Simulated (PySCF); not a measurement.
Gas-phase reaction: GeH2 + 2 C2H6 → Ge(CH3)4 + H2

Energies from PySCF (xtb for GFN2), thermal terms from the rigid-rotor harmonic-oscillator model, ideal gas at 1 bar. † marks an energy on the PBE0/def2-TZVP geometry and frequencies; other levels use their own. CCSD(T) freezes the core. All species are closed-shell singlets. B3LYP is the form with VWN-RPA correlation. Ge: all electrons, no relativistic terms. GeH2: computed as isolated molecules; such fragments, hydroxides, amides, oligomers or adducts are transient or little studied in the gas. CCSD(T) isn't extrapolated to the basis-set limit. The harmonic model lacks anharmonicity and excited electronic states, which grow with temperature; levels with a mode under 35 cm⁻¹ are left out. Internal rotation in C2H6, Ge(CH3)4 is treated as a harmonic vibration of one conformer, which makes the entropy rough.

```csv
level,"ΔE electronic, kJ","ΔH°(298 K), kJ","ΔS°(298 K), J/K","ΔG°(2500 K), kJ"
B3LYP/def2-TZVP†,-140,-148,-167,156
CCSD(T)/def2-SVP†,-144,-151,-167,152
GFN2-xTB,73,64,-156,336
HF/def2-TZVP†,-122,-129,-167,174
PBE0/def2-SVP†,-162,-169,-167,134
ωB97M-V/def2-TZVP†,-182,-189,-167,114
```
ΔH° is lowest at ωB97M-V/def2-TZVP† and highest at GFN2-xTB. No reference value is set beside these.
